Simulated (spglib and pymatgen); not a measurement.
Simulated powder pattern, Fe Kα, λ = 1.93735 Å (kinematic, ideal powder, no thermal factors, no anomalous dispersion; the 14 strongest lines at most, above 1 %, up to 2θ = 90°):

| 2θ (°) | I/Imax (%) |
|---|---|
| 20.81 | 34 |
| 31.55 | 6.4 |
| 34.96 | 24 |
| 43.80 | 100 |
| 47.63 | 62 |
| 51.40 | 35 |
| 56.03 | 18 |
| 59.57 | 30 |
| 61.42 | 14 |
| 62.55 | 25 |
| 69.64 | 8.6 |
| 75.78 | 16 |
| 81.24 | 9.5 |
| 86.01 | 13 |

Problem. To which candidate does the pattern belong?
A. Nd(BOs)4, P4₂/n, origin choice 1 (No. 86), a = b = 7.5984 Å, c = 3.9956 Å, α = β = γ = 90.00°
B. Pr(BOs)4, P4₂/n, origin choice 1 (No. 86), a = b = 7.6302 Å, c = 4.0092 Å, α = β = γ = 90.00°
C. Y3(B3Os4)2, Fmmm (No. 69), a = 5.5252 Å, b = 9.5793 Å, c = 17.6825 Å, α = β = γ = 90.00°
D. Eu(BOs)4, P4₂/n, origin choice 1 (No. 86), a = b = 7.5866 Å, c = 4.0356 Å, α = β = γ = 90.00°

Solution. D, Eu(BOs)4, P4₂/n, origin choice 1 (No. 86), a = b = 7.5866 Å, c = 4.0356 Å, α = β = γ = 90.00°

Other candidates: Pr(BOs)4, DFT-relaxed, Materials Project mp-1188588; Nd(BOs)4, DFT-relaxed, Materials Project mp-15323; Y3(B3Os4)2, DFT-relaxed, Materials Project mp-571209.

Coordinates from mp-1189309 of the Materials Project (computed, not measured). (spglib and pymatgen; tolerance 0.01 Å.)
